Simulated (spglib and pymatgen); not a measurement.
Space group Cmmm (No. 65); a = 3.8957 Å, b = 5.4583 Å, c = 10.9897 Å, α = β = γ = 90.00°

```json
[
 {"atom": "Tl", "site": "4l", "symmetry": "mm2", "x": "0.0000", "y": "0.5000", "z": "0.2410"},
 {"atom": "Tl", "site": "2d", "symmetry": "mmm", "x": "0.5000", "y": "0.5000", "z": "0.5000"},
 {"atom": "In", "site": "2a", "symmetry": "mmm", "x": "0.0000", "y": "0.0000", "z": "0.0000"}
]
```

All Tl atoms are moved by 0.15 Å along [001], the rest is kept.

Question: Which space group has the crystal after this change?

Answer: Orthorhombic, point group mm2 (order 4, from 8), Pearson symbol oS8. (No energy is implied.) Sites in one of the equivalent settings:

Space group Cmm2 (No. 35); a = 3.896 Å, b = 5.458 Å, c = 10.990 Å, α = 90.00°, β = 90.00°, γ = 90.00°

| atom | site | symmetry | x | y | z |
|---|---|---|---|---|---|
| Tl | 2b | mm2 | 0.0000 | 0.5000 | 0.7727 |
| Tl | 2b | mm2 | 0.0000 | 0.5000 | 0.2546 |
| Tl | 2a | mm2 | 0.0000 | 0.0000 | 0.5136 |
| In | 2a | mm2 | 0.0000 | 0.0000 | 0.0000 |

The structure is the DFT-relaxed one (GGA, GGA+U or r2SCAN) of Materials Project entry mp-1216558. Analysis: spglib and pymatgen, 0.01 Å.
